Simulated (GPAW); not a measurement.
# 1T-PdSeTe monolayer in an electric field, part 2 of 2

How does 1T-PdSeTe monolayer screen a perpendicular field?

GPAW 26.7.0; GPAW, PAW setups; layer in a repeated cell with vacuum, relaxation of atoms and in-plane cell (the session's first sound run).

So far. Step 5 (Field on): The dipole is now -0.0937 e Å, against -0.056 in the run without a field. Step 8 (In a field): The dipole is now -0.0182 e Å, against -0.056 in the run without a field.

## Step 9: Field on

Input file run.py:

```python
import json
import numpy as np
from ase import Atoms
from gpaw import GPAW, PW
from gpaw.external import ConstantElectricField

slab = Atoms(
    ['Te', 'Pd', 'Se'],
    positions=[
        [1.94231, 1.12139, 8.00000],
        [0.00000, 0.00000, 9.40915],
        [-0.00000, 2.24279, 10.68769]],
    cell=[[3.88462, -0.0, 0.0], [-1.94231, 3.36418, 0.0], [0.0, 0.0, 18.6877]],
    pbc=[True, True, False])

slab.calc = GPAW(mode=PW(400), xc='PBE', kpts={'size': (9, 9, 1), 'gamma': True},
                 occupations={'name': 'fermi-dirac', 'width': 0.05}, nbands='160%',
                 convergence={'density': 1e-05}, maxiter=200,
                 poissonsolver={'dipolelayer': 'xy'},
                 external=ConstantElectricField(0.2, [0, 0, 1]),
                 symmetry={'tolerance': 1e-3}, txt='slab.txt')
result = {}
energy = slab.get_potential_energy()
fermi = slab.calc.get_fermi_level()
v = slab.calc.get_electrostatic_potential().mean((0, 1)) - fermi
n = slab.calc.get_pseudo_density().mean((0, 1))
L = slab.cell[2, 2]
z = np.arange(len(v)) * L / len(v)
low, high = slab.positions[:, 2].min(), slab.positions[:, 2].max()
below, above = np.interp([low - 5.8, high + 5.8], z, v)
slopes = [np.interp(x, z, np.gradient(v, z)) for x in (low - 5.8, high + 5.8)]
eps = np.array([[slab.calc.get_eigenvalues(k, s) for k in range(len(slab.calc.get_ibz_k_points()))]
                for s in range(slab.calc.get_number_of_spins())]) - fermi
top, bottom = eps[eps < 0].max(), eps[eps > 0].min()
dipole = slab.get_dipole_moment()[2]
print(f'energy {energy:.4f} eV, Fermi level {fermi:.4f} eV, dipole {dipole:.5f} e A')
print(f'potential 5.8 A off the faces, from the Fermi level: lower {below:.4f} eV, upper {above:.4f} eV')
print(f'slope of the potential there: lower {slopes[0]:.5f}, upper {slopes[1]:.5f} eV/A')
print(f'nearest levels on the mesh: {top:.4f} and {bottom:.4f} eV')
print('magnetic moment', round(slab.get_magnetic_moment(), 3))
result.update(energy=energy, fermi=fermi, dipole=dipole, below=below, above=above, slopes=slopes, edges=[top, bottom],
              z=z.tolist(), v=v.tolist(), n=n.tolist(), positions=slab.positions.tolist(),
              forces=slab.get_forces(apply_constraint=False).tolist(), moments=slab.get_magnetic_moments().tolist())
json.dump(result, open('result.json', 'w'))
```

The run is started by

```bash
> OMP_NUM_THREADS=1 OPENBLAS_NUM_THREADS=1 python run.py
```

Run time: 1.7 min. Hardware: 1 thread of Arm Neoverse V2, shared host; peak memory 0.3 GiB.

Electrostatic potential energy of an electron (without an applied field's), less the Fermi level, planar mean against z:

```csv
z (Å),"electrostatic potential energy of an electron (without an applied field's), less the Fermi level, planar mean (eV)"
0,4.91
1,5.05
2,5.05
3,5.05
4,5.04
5,5.02
6,4.78
7,1.46
8,-16.8
9,-7.99
10,-6.35
11,-8.21
12,3.96
13,4.73
14,4.77
15,4.77
16,4.77
17,4.77
18,4.77
```

The dipole is now 0.0197 e Å, against -0.056 in the run without a field.

## Step 10: Field on

run.py, as its differences from that of step 9:

```diff
@@ -19,3 +19,3 @@
                  poissonsolver={'dipolelayer': 'xy'},
-                 external=ConstantElectricField(0.2, [0, 0, 1]),
+                 external=ConstantElectricField(0.3, [0, 0, 1]),
                  symmetry={'tolerance': 1e-3}, txt='slab.txt')
```

Elapsed: 1.8 min, on 1 thread; peak memory 0.3 GiB.

The dipole is now 0.0576 e Å, against -0.056 in the run without a field.

## Step 11: The series

The members are put on one axis.

This step: induced dipole against applied field (GPAW 26.7.0).

Dipole along the normal against field:

```csv
field (V/Å),dipole along the normal (e·Å)
-0.200,-0.131
-0.100,-0.0937
-0.050,-0.0748
0.000,-0.0562
0.050,-0.0371
0.100,-0.0182
0.200,0.0197
0.300,0.0576
```

## Step 12: A changed run

One more run, with changed settings.

This step: GPAW, PAW setups; slab in vacuum (GPAW 26.7.0).

run.py, as its differences from that of step 10:

```diff
@@ -4,3 +4,2 @@
 from gpaw import GPAW, PW
-from gpaw.external import ConstantElectricField
 
@@ -15,7 +14,6 @@
 
-slab.calc = GPAW(mode=PW(400), xc='PBE', kpts={'size': (9, 9, 1), 'gamma': True},
+slab.calc = GPAW(mode=PW(400), xc='PBE', kpts={'size': (1, 1, 1), 'gamma': True},
                  occupations={'name': 'fermi-dirac', 'width': 0.05}, nbands='160%',
-                 convergence={'density': 1e-05}, maxiter=200,
+                 convergence={'density': 1e-05}, maxiter=50,
                  poissonsolver={'dipolelayer': 'xy'},
-                 external=ConstantElectricField(0.3, [0, 0, 1]),
                  symmetry={'tolerance': 1e-3}, txt='slab.txt')
```

It took 3.8 s on 1 thread; peak memory 0.17 GiB.

The run finished. A setting was moved off its sound value on purpose, so it serves as a test and not as the result.

The fault put into the input: one k-point (kpts = [1, 1]).

Side by side:

```
                     quantity   this run  sound run  difference
dipole along the normal (e·Å)  -0.074339  -0.056220     -0.0181
     upper work function (eV)     6.0701     5.2670       0.803
     lower work function (eV)     5.0436     4.4914       0.552
 upper ionisation energy (eV)     6.9063     5.4705        1.44
```

The two runs differ clearly in the dipole along the normal: -0.0743 e·Å against -0.0562 e·Å.

## Step 13: Summary of results

| Item | Value |
| --- | --- |
| work function, upper and lower face (Fermi level placed in the gap by the smearing) | 5.267 and 4.491 eV |
| ionisation energy from the upper face (highest filled level on the mesh) | 5.47 eV |
| electron affinity from the upper face (lowest empty Kohn-Sham level on the mesh) | 5.01 eV |
| dipole along the normal | -0.0562 e Å |
| induced dipole per field | 0.378 e Å per V/Å |
| out-of-plane polarisability per area, α/(ε0 A) | 5.23 Å |

What this shows: The field induces 0.378 e Å per V/Å, a polarisable thickness α/(ε0 A) of 5.23 Å beside 2.69 Å between the outermost nuclei. A perfect conductor would give the distance between its two image planes; a dielectric of thickness t gives t(1 - 1/ε). The two faces differ by 0.78 eV, the step that the slab's dipole makes (e p/(ε0 A) gives 0.78 eV), so the dipole layer is needed. The levels nearest the Fermi level on the mesh lie 0.462 eV apart, so the slab is gapped there: the smearing puts the Fermi level inside the gap, and from either face the ionisation energy is the work function plus 0.20 eV. Both are Kohn-Sham levels on the mesh, and semilocal gaps are too small, so the affinity tends to come out too large and the ionisation energy too small. The induced dipole is linear in the field over this range. With elements this heavy, spin-orbit coupling can move band edges by tenths of an eV. The relaxation of atoms and cell ran in a fully periodic cell without the dipole layer, so the atoms of this polar layer felt a small spurious field. The layer's cell and atoms come from the relaxation; spin-orbit coupling and temperature are left out.

[Logs are printed without paths, hosts, clocks, repeated set-up lines and the standing remarks that a program may print on its own settings, such as how far it seeks lower states.]

[Hosts, paths, dates, database ids (printed as entryN), source tags and the programs' standing remarks are cut or masked in the printed files.]
